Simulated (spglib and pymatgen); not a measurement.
## BaYb2NiO5: a form to analyse

Consider the following.

```xyz
36
Lattice="12.1370 0.0000 0.0000 0.0000 5.6383 0.0000 0.0000 0.0000 6.9966" Properties=species:S:1:pos:R:3 pbc="T T T"
Ba     1.2332     4.2287     0.4862
Ba    10.9037     1.4096     6.5104
Ba     4.8352     1.4096     3.9845
Ba     7.3017     4.2287     3.0121
Yb     0.9234     1.4096     2.7474
Yb    11.2136     4.2287     4.2493
Yb     5.1451     4.2287     6.2457
Yb     6.9919     1.4096     0.7509
Yb     2.4656     4.2287     4.3050
Yb     9.6713     1.4096     2.6917
Yb     3.6029     1.4096     0.8066
Yb     8.5341     4.2287     6.1900
Ni     1.9071     1.4096     5.5714
Ni    10.2299     4.2287     1.4253
Ni     4.1614     4.2287     2.0730
Ni     7.9756     1.4096     4.9236
O      7.3561     1.4096     3.1006
O      4.7809     4.2287     3.8960
O     10.8494     4.2287     6.5990
O      1.2876     1.4096     0.3977
O      3.2360     0.0794     5.9273
O      8.9010     5.5589     1.0694
O      2.8325     5.5589     2.4290
O      9.3044     0.0794     4.5677
O      9.3044     2.7398     4.5677
O      2.8325     2.8986     2.4290
O      8.9010     2.8986     1.0694
O      3.2360     2.7398     5.9273
O      0.7684     2.7023     4.7851
O     11.3686     2.9360     2.2115
O      5.3001     2.9360     1.2868
O      6.8369     2.7023     5.7098
O      6.8369     0.1169     5.7098
O      5.3001     5.5214     1.2868
O     11.3686     5.5214     2.2115
O      0.7684     0.1169     4.7851
```

**Question.** What is the symmetry of this crystal? Give space group, standard cell and sites.

**Answer.** Orthorhombic, point group mmm, Pearson symbol oP36; the primitive cell holds 36 atoms. Sites, in one of the equivalent choices of origin:

Space group Pnma (No. 62); a = 12.1370 Å, b = 5.6383 Å, c = 6.9966 Å, α = 90.00°, β = 90.00°, γ = 90.00°

```json
[
 {"atom": "Ba", "site": "4c", "symmetry": ".m.", "x": "0.1016", "y": "0.7500", "z": "0.0695"},
 {"atom": "Yb", "site": "4c", "symmetry": ".m.", "x": "0.0761", "y": "0.2500", "z": "0.3927"},
 {"atom": "Yb", "site": "4c", "symmetry": ".m.", "x": "0.2969", "y": "0.2500", "z": "0.1153"},
 {"atom": "Ni", "site": "4c", "symmetry": ".m.", "x": "0.1571", "y": "0.2500", "z": "0.7963"},
 {"atom": "O", "site": "4c", "symmetry": ".m.", "x": "0.1061", "y": "0.2500", "z": "0.0568"},
 {"atom": "O", "site": "8d", "symmetry": "1", "x": "0.2334", "y": "0.5141", "z": "0.3472"},
 {"atom": "O", "site": "8d", "symmetry": "1", "x": "0.0633", "y": "0.0207", "z": "0.6839"}
]
```

The structure is the DFT-relaxed one (GGA, GGA+U or r2SCAN) of Materials Project entry mp-20445. Worked out with spglib and pymatgen to 0.01 Å.
